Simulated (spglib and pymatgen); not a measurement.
Space group Immm (No. 71); a = 3.453 Å, b = 4.733 Å, c = 12.073 Å, α = 90.00°, β = 90.00°, γ = 90.00°

```json
[
 {"atom": "Nb", "site": "4j", "symmetry": "mm2", "x": "0.0000", "y": "0.5000", "z": "0.1242"},
 {"atom": "P", "site": "4h", "symmetry": "m2m", "x": "0.5000", "y": "0.2363", "z": "0.0000"},
 {"atom": "S", "site": "4i", "symmetry": "mm2", "x": "0.0000", "y": "0.0000", "z": "0.2127"}
]
```

In the conventional cell, repeated periodically, the Nb atom at (0.0000, 0.5000, 0.1242) of the first cell is removed; no atom relaxes.

Which space group has the crystal after this change?

Orthorhombic, point group mm2 (order 4, from 8), Pearson symbol oP11. (No energy is implied.) Sites in one of the equivalent settings:

Space group Pmm2 (No. 25); a = 3.453 Å, b = 4.733 Å, c = 12.073 Å, α = β = γ = 90.00°

```csv
atom,site,symmetry,x,y,z
Nb,1b,mm2,0.0000,0.5000,0.8758
Nb,1c,mm2,0.5000,0.0000,0.6242
P,2h,m..,0.5000,0.2363,0.0000
S,1d,mm2,0.5000,0.5000,0.7127
S,1a,mm2,0.0000,0.0000,0.7873
Nb,1c,mm2,0.5000,0.0000,0.3758
P,2g,m..,0.0000,0.2637,0.5000
S,1a,mm2,0.0000,0.0000,0.2127
S,1d,mm2,0.5000,0.5000,0.2873
```

Structure: Materials Project mp-27471, relaxed with DFT. By spglib and pymatgen, symprec 0.01 Å.
